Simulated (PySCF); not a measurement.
SMILES [CH2][Ge]([CH3])([CH3])[Cl] (C3H8ClGe), doublet (CAM-B3LYP/def2-SVP optimised geometry):

```
13

C     -0.989    -1.273     1.409
Ge    -0.256    -0.194     0.000
C      1.690    -0.194     0.000
C     -0.977     1.613     0.000
Cl    -0.887    -1.131    -1.870
H     -1.556    -2.184     1.198
H     -0.865    -1.013     2.465
H      2.072    -1.220    -0.084
H      2.069     0.395    -0.847
H      2.068     0.247     0.935
H     -0.571     2.184    -0.847
H     -2.072     1.589    -0.083
H     -0.706     2.128     0.934
```

Level of theory: unrestricted CAM-B3LYP/def2-TZVP (PySCF).

**Question.** What are the frontier orbital energies (α orbitals alone; a β orbital can be the lowest empty one) and the dipole moment?

**Answer.** HOMO-2 -9.78 eV, HOMO-1 -9.67 eV, HOMO -8.29 eV, LUMO 1.64 eV, LUMO+1 1.86 eV; dipole moment 2.76 D.

On the same geometry unrestricted PBE/def2-TZVP (PySCF) gives HOMO-2 -7.01 eV, HOMO-1 -6.93 eV, HOMO -5.59 eV, LUMO -0.24 eV, LUMO+1 0.11 eV; dipole moment 2.66 D.

Meta-Löwdin charges at CAM-B3LYP/def2-TZVP: C1 -0.46, Ge2 0.90, C3 -0.56, C4 -0.56, Cl5 -0.37, H6 0.14, H7 0.13, H8 0.13, H9 0.13, H10 0.12, H11 0.13, H12 0.13, H13 0.12.
